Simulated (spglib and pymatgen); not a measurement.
NaHSeO$_{4}$ structure problem

Space group P1 (No. 1); a = 5.1865 Å, b = 5.7767 Å, c = 6.6877 Å, α = 89.23°, β = 73.63°, γ = 82.81°

| atom | site | symmetry | x | y | z |
|---|---|---|---|---|---|
| Na | 1a | 1 | 0.0302 | 0.7474 | 0.8410 |
| Na | 1a | 1 | 0.9677 | 0.2484 | 0.1520 |
| H | 1a | 1 | 0.4692 | 0.9618 | 0.4862 |
| H | 1a | 1 | 0.9687 | 0.4869 | 0.5202 |
| Se | 1a | 1 | 0.3733 | 0.7031 | 0.2526 |
| Se | 1a | 1 | 0.6371 | 0.2736 | 0.7251 |
| O | 1a | 1 | 0.7006 | 0.6293 | 0.1492 |
| O | 1a | 1 | 0.3216 | 0.3814 | 0.8377 |
| O | 1a | 1 | 0.2310 | 0.8773 | 0.1059 |
| O | 1a | 1 | 0.7863 | 0.1241 | 0.8824 |
| O | 1a | 1 | 0.2170 | 0.4689 | 0.3317 |
| O | 1a | 1 | 0.8037 | 0.5226 | 0.6505 |
| O | 1a | 1 | 0.3226 | 0.8542 | 0.4923 |
| O | 1a | 1 | 0.6820 | 0.1271 | 0.5011 |

Question: Which reflections appear in the electron diffraction pattern down [112]?

Answer: one of each Friedel pair, out to 0.97 1/Å (kinematic intensities, thin crystal, no double diffraction; above 0.5 % of the strongest):

```json
[
 {"hkl": "1 -1 0", "g (1/Å)": "0.284", "d (Å)": "3.526", "I (%)": "93"},
 {"hkl": "1 1 -1", "g (1/Å)": "0.322", "d (Å)": "3.109", "I (%)": "100"},
 {"hkl": "2 0 -1", "g (1/Å)": "0.473", "d (Å)": "2.112", "I (%)": "15"},
 {"hkl": "2 -2 0", "g (1/Å)": "0.567", "d (Å)": "1.763", "I (%)": "10"},
 {"hkl": "1 -3 1", "g (1/Å)": "0.587", "d (Å)": "1.703", "I (%)": "13"},
 {"hkl": "1 3 -2", "g (1/Å)": "0.643", "d (Å)": "1.555", "I (%)": "27"},
 {"hkl": "2 2 -2", "g (1/Å)": "0.643", "d (Å)": "1.555", "I (%)": "7.2"},
 {"hkl": "0 4 -2", "g (1/Å)": "0.758", "d (Å)": "1.319", "I (%)": "11"},
 {"hkl": "3 1 -2", "g (1/Å)": "0.758", "d (Å)": "1.319", "I (%)": "6.9"},
 {"hkl": "2 -4 1", "g (1/Å)": "0.841", "d (Å)": "1.190", "I (%)": "39"},
 {"hkl": "3 -3 0", "g (1/Å)": "0.851", "d (Å)": "1.175", "I (%)": "28"},
 {"hkl": "2 4 -3", "g (1/Å)": "0.944", "d (Å)": "1.060", "I (%)": "9.9"},
 {"hkl": "1 -5 2", "g (1/Å)": "0.947", "d (Å)": "1.056", "I (%)": "2.9"},
 {"hkl": "4 0 -2", "g (1/Å)": "0.947", "d (Å)": "1.056", "I (%)": "0.5"},
 {"hkl": "4 -2 -1", "g (1/Å)": "0.974", "d (Å)": "1.027", "I (%)": "1.1"}
]
```

The structure is the DFT-relaxed one (GGA, GGA+U or r2SCAN) of Materials Project entry mp-1220802. Analysis: spglib and pymatgen, 0.01 Å.
